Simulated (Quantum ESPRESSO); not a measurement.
# Magnetic state of VOs from several starts, part 2 of 2

Aim: find out which collinear order of VOs costs least.

Quantum ESPRESSO 7.5; PBE; plane waves with GBRV 1.5 PBE potentials, no spin-orbit coupling.

So far: Set-up; Start 1: ferro ++; Start 2: antiferro q=(0,0,1/2) +−+−.

## 4. Run 3 (antiferro q=(1/2,1/2,1/2) +−+−)

This order needs a doubled cell of 4 atoms.

The input, pw.in:

```
&CONTROL
  calculation = 'scf'
  prefix = 'pwscf'
  outdir = './tmp'
  pseudo_dir = './pseudo'
  disk_io = 'nowf'
  tprnfor = .true.
  tstress = .true.
/
&SYSTEM
  ibrav = 0
  celldm(1) = 8
  nat = 4
  ntyp = 4
  ecutwfc = 40
  ecutrho = 280
  nbnd = 38
  occupations = 'smearing'
  smearing = 'fd'
  degauss = 0.00999582
  nspin = 2
  starting_magnetization(1) = 0.1154
  starting_magnetization(2) = -0.1154
  starting_magnetization(3) = 0.0625
  starting_magnetization(4) = -0.0625
/
&ELECTRONS
  conv_thr = 8d-09
  electron_maxstep = 150
  mixing_beta = 0.3
/
ATOMIC_SPECIES
V1     50.9415 v_pbe_v1.4.uspp.F.UPF
V2     50.9415 v_pbe_v1.4.uspp.F.UPF
Os1   190.2300 os_pbe_v1.2.uspp.F.UPF
Os2   190.2300 os_pbe_v1.2.uspp.F.UPF
CELL_PARAMETERS alat
   1.4251244799698    0.0000000000000    0.0000000000000
   0.7125622399849    0.7125622399849    0.0000000000000
   0.7125622399849    0.0000000000000    0.7125622399849
ATOMIC_POSITIONS crystal
V1      0.0000000000    0.0000000000    0.0000000000
V2      0.5000000000    0.0000000000    0.0000000000
Os1     0.7500000000    0.5000000000    0.5000000000
Os2     0.2500000000    0.5000000000    0.5000000000
K_POINTS automatic
5 10 10 0 0 0
```

Run with:

```bash
$ OMP_NUM_THREADS=1 mpirun -n 2 pw.x -nk 2 -in pw.in > pw.out
```

The program printed:

```text
     [... lines left out ...]
Program PWSCF v.7.5 starts
     [... lines left out ...]
     number of atoms/cell      =            4
     [... lines left out ...]
     number of electrons       =        58.00
     number of Kohn-Sham states=           38
     kinetic-energy cutoff     =      40.0000  Ry
     charge density cutoff     =     280.0000  Ry
     scf convergence threshold =      8.0E-09
     [... lines left out ...]
     24 Sym. Ops. (no inversion) found
     [... lines left out ...]
     number of k points=    28  Fermi-Dirac smearing, width (Ry)=  0.0100
     [... lines left out ...]
     iteration # 16     ecut=    40.00 Ry     beta= 0.30
     [... lines left out ...]
     Magnetic moment per site  (integrated on atomic sphere of radius R)
     atom   1 (R=0.255)  charge= 11.3499  magn=  0.0004
     atom   2 (R=0.255)  charge= 11.3500  magn=  0.0004
     atom   3 (R=0.255)  charge= 13.3097  magn= -0.0001
     atom   4 (R=0.255)  charge= 13.3097  magn= -0.0000
     [... lines left out ...]
     the Fermi energy is    22.1352 ev
!    total energy              =    -687.38767973 Ry
     estimated scf accuracy    <          5.9E-09 Ry
     smearing contrib. (-TS)   =      -0.02215482 Ry
     [... lines left out ...]
     total magnetization       =     0.00 Bohr mag/cell
     absolute magnetization    =     0.00 Bohr mag/cell
     convergence has been achieved in  16 iterations
     [... lines left out ...]
     Total force =     0.000000     Total SCF correction =     0.000000
     [... lines left out ...]
          total   stress  (Ry/bohr**3)                   (kbar)     P=        9.53
     [... lines left out ...]
```

Run time: 1.8 min. Hardware: 2 MPI ranks of Arm Neoverse V1, shared host; peak memory 0.47 GiB; 3.6 min of CPU time.

Spin moment in the atom's sphere by atom:

| atom | spin moment in the atom's sphere (μB) |
| --- | --- |
| V1 | 0.0004 |
| V2 | 0.0004 |
| Os3 | -0.0001 |
| Os4 | 0.0000 |

This step gave:

```
smearing term TS       : 0.3014 eV
pressure               : 0.9531 GPa
magnetization          : 0 μB
absolute magnetization : 0 μB
final state            : non-magnetic
```

## 5. Start 4: antiferro q=(0,1/2,1/2) +−+−

This order needs a doubled cell of 4 atoms.

Edit pw.in of step 4 so:

```diff
@@ -37,11 +37,11 @@
 CELL_PARAMETERS alat
-   1.4251244799698    0.0000000000000    0.0000000000000
-   0.7125622399849    0.7125622399849    0.0000000000000
-   0.7125622399849    0.0000000000000    0.7125622399849
+   0.7125622399849    0.0000000000000    0.0000000000000
+   0.0000000000000    1.4251244799698    0.0000000000000
+   0.0000000000000    0.7125622399849    0.7125622399849
 ATOMIC_POSITIONS crystal
 V1      0.0000000000    0.0000000000    0.0000000000
-V2      0.5000000000    0.0000000000    0.0000000000
-Os1     0.7500000000    0.5000000000    0.5000000000
-Os2     0.2500000000    0.5000000000    0.5000000000
+V2      0.0000000000    0.5000000000    0.0000000000
+Os1     0.5000000000    0.0000000000    0.5000000000
+Os2     0.5000000000    0.5000000000    0.5000000000
 K_POINTS automatic
-5 10 10 0 0 0
+10 5 10 0 0 0
```

The program printed:

```text
     [... lines left out ...]
Program PWSCF v.7.5 starts
     [... lines left out ...]
     number of atoms/cell      =            4
     [... lines left out ...]
     number of electrons       =        58.00
     number of Kohn-Sham states=           38
     kinetic-energy cutoff     =      40.0000  Ry
     charge density cutoff     =     280.0000  Ry
     scf convergence threshold =      8.0E-09
     [... lines left out ...]
      8 Sym. Ops., with inversion, found
     [... lines left out ...]
     number of k points=   108  Fermi-Dirac smearing, width (Ry)=  0.0100
     [... lines left out ...]
     iteration # 18     ecut=    40.00 Ry     beta= 0.30
     [... lines left out ...]
     Magnetic moment per site  (integrated on atomic sphere of radius R)
     atom   1 (R=0.255)  charge= 11.3501  magn= -0.0005
     atom   2 (R=0.255)  charge= 11.3502  magn= -0.0003
     atom   3 (R=0.255)  charge= 13.3096  magn= -0.0000
     atom   4 (R=0.255)  charge= 13.3096  magn=  0.0001
     [... lines left out ...]
     the Fermi energy is    22.1353 ev
!    total energy              =    -687.38768000 Ry
     estimated scf accuracy    <          4.8E-09 Ry
     smearing contrib. (-TS)   =      -0.02215451 Ry
     [... lines left out ...]
     total magnetization       =    -0.00 Bohr mag/cell
     absolute magnetization    =     0.00 Bohr mag/cell
     convergence has been achieved in  18 iterations
     [... lines left out ...]
     Total force =     0.000000     Total SCF correction =     0.000000
     [... lines left out ...]
          total   stress  (Ry/bohr**3)                   (kbar)     P=        9.30
     [... lines left out ...]
```

Run time: 5.1 min. Hardware: 2 MPI ranks; peak memory 0.62 GiB; 10 min of CPU time.

Numbers from this step:

```
smearing term TS       : 0.3014 eV
pressure               : 0.9299 GPa
magnetization          : 0 μB
absolute magnetization : 0 μB
final state            : non-magnetic
largest moment         : 0 μB
```

## 6. Start 5: no spin polarisation

The input, pw.in:

```
&CONTROL
  calculation = 'scf'
  prefix = 'pwscf'
  outdir = './tmp'
  pseudo_dir = './pseudo'
  disk_io = 'nowf'
  tprnfor = .true.
  tstress = .true.
/
&SYSTEM
  ibrav = 0
  celldm(1) = 8
  nat = 2
  ntyp = 2
  ecutwfc = 40
  ecutrho = 280
  nbnd = 21
  occupations = 'smearing'
  smearing = 'fd'
  degauss = 0.00999582
/
&ELECTRONS
  conv_thr = 4d-09
  electron_maxstep = 150
  mixing_beta = 0.3
/
ATOMIC_SPECIES
V      50.9415 v_pbe_v1.4.uspp.F.UPF
Os    190.2300 os_pbe_v1.2.uspp.F.UPF
CELL_PARAMETERS alat
   0.7125622399849    0.0000000000000    0.0000000000000
   0.0000000000000    0.7125622399849    0.0000000000000
   0.0000000000000    0.0000000000000    0.7125622399849
ATOMIC_POSITIONS crystal
V       0.0000000000    0.0000000000    0.0000000000
Os      0.5000000000    0.5000000000    0.5000000000
K_POINTS automatic
10 10 10 0 0 0
```

The program printed:

```text
     [... lines left out ...]
Program PWSCF v.7.5 starts
     [... lines left out ...]
     number of atoms/cell      =            2
     [... lines left out ...]
     number of electrons       =        29.00
     number of Kohn-Sham states=           21
     kinetic-energy cutoff     =      40.0000  Ry
     charge density cutoff     =     280.0000  Ry
     scf convergence threshold =      4.0E-09
     [... lines left out ...]
     48 Sym. Ops., with inversion, found
     [... lines left out ...]
     number of k points=    56  Fermi-Dirac smearing, width (Ry)=  0.0100
     [... lines left out ...]
     iteration # 11     ecut=    40.00 Ry     beta= 0.30
     [... lines left out ...]
     the Fermi energy is    22.1353 ev
!    total energy              =    -343.69384317 Ry
     estimated scf accuracy    <          1.5E-09 Ry
     smearing contrib. (-TS)   =      -0.01107728 Ry
     [... lines left out ...]
     convergence has been achieved in  11 iterations
     [... lines left out ...]
     Total force =     0.000000     Total SCF correction =     0.000000
     [... lines left out ...]
          total   stress  (Ry/bohr**3)                   (kbar)     P=        9.46
     [... lines left out ...]
```

Wall time 12 s (2 MPI ranks); peak memory 0.29 GiB; 24 s of CPU time.

Numbers from this step:

```
smearing term TS : 0.1507 eV
pressure         : 0.9457 GPa
final state      : non-magnetic (no spin polarisation)
```

## 7. What a mistake does

As a test, an input with a fault in it is run.

The input, pw.in:

```
&CONTROL
  calculation = 'scf'
  prefix = 'pwscf'
  outdir = './tmp'
  pseudo_dir = './pseudo'
  disk_io = 'nowf'
  tprnfor = .true.
  tstress = .true.
/
&SYSTEM
  ibrav = 0
  nat = 2
  ntyp = 2
  lda_plus_u = .true.
  Hubbard_U(1) = 4.0
  ecutwfc = 40
  ecutrho = 280
  nbnd = 23
  occupations = 'smearing'
  smearing = 'fd'
  degauss = 0.00999582
  nspin = 2
  starting_magnetization(1) = 0.1154
  starting_magnetization(2) = 0.0625
/
&ELECTRONS
  conv_thr = 4d-09
  electron_maxstep = 75
  mixing_beta = 0.3
/
ATOMIC_SPECIES
V      50.9415 v_pbe_v1.4.uspp.F.UPF
Os    190.2300 os_pbe_v1.2.uspp.F.UPF
CELL_PARAMETERS angstrom
   3.0165735900    0.0000000000    0.0000000000
   0.0000000000    3.0165735900    0.0000000000
   0.0000000000    0.0000000000    3.0165735900
ATOMIC_POSITIONS crystal
V       0.0000000000    0.0000000000    0.0000000000
Os      0.5000000000    0.5000000000    0.5000000000
K_POINTS automatic
10 10 10 0 0 0
```

The program printed:

```text
     [... lines left out ...]
Program PWSCF v.7.5 starts
     [... lines left out ...]
     Error in routine  system_checkin (1):
     DFT+Hubbard input syntax has changed since v7.1
 %%%%%%%%%%%%%%%%%%%%%%%%%%%%%%%%%%%%%%%%%%%%%%%%%%%%%%%%%%%%%%%%%%%%%%%%%%%%%%
     stopping ...
```

The job ended after 0.75 s (2 MPI ranks; peak memory 0.05 GiB).

The run ended with an error.

The program's message: “system_checkin (1): DFT+Hubbard input syntax has changed since v7.1”

The fault put into the input: the old Hubbard keywords.

## 8. The states side by side

An order is kept where moments of 0.15 μB or more survive with the typed signs; meshes match where a doubled cell samples the same k points as the first cell.

Orders:

| start | final state | typed order kept | energy over the lowest (meV a seeded atom) | largest site moment (μB) | net moment (μB a cell of the first run) | mesh matched | CPU time (s) |
| --- | --- | --- | --- | --- | --- | --- | --- |
| ferro ++ | non-magnetic | no | 0.02003 | 0 | 0 | yes | 65.33 |
| antiferro q=(0,0,1/2) +-+- | non-magnetic | no | 0.02003 | 0 | 0 | yes | 315.2 |
| antiferro q=(1/2,1/2,1/2) +-+- | non-magnetic | no | 0.02249 | 0 | 0 | yes | 218.5 |
| antiferro q=(0,1/2,1/2) +-+- | non-magnetic | no | 0.02155 | 0 | 0 | yes | 611.7 |
| no spin polarisation | non-magnetic | - | 0 | 0 | 0 | yes | 24.11 |

## 9. What came out

| Quantity | Value |
| --- | --- |
| lowest state found | non-magnetic (from ferro ++, antiferro q=(0,0,1/2) +-+-, antiferro q=(1/2,1/2,1/2) +-+-, antiferro q=(0,1/2,1/2) +-+- and no spin polarisation) |
| largest site moment | 0 μB |

The lowest state carries no moment, and no start kept one. This is the lowest of 5 collinear or spinless starts, no proof of the ground state. Energies are free energies at an electronic temperature of 1580 K, which lowers moments and differences where the moments are itinerant.

[Logs and program files are shortened in this print: banners, set-up blocks, solver, clock and traceback lines can be left out without a mark of their own.]

[Logs are printed without paths, hosts, clocks, repeated set-up lines and the standing remarks that a program may print on its own settings, such as how far it seeks lower states.]

[Hosts, paths, dates, database ids (printed as entryN), source tags and the programs' standing remarks are cut or masked in the printed files.]

[Where a cell is said to come from a database of computed structures, the database is the Materials Project.]
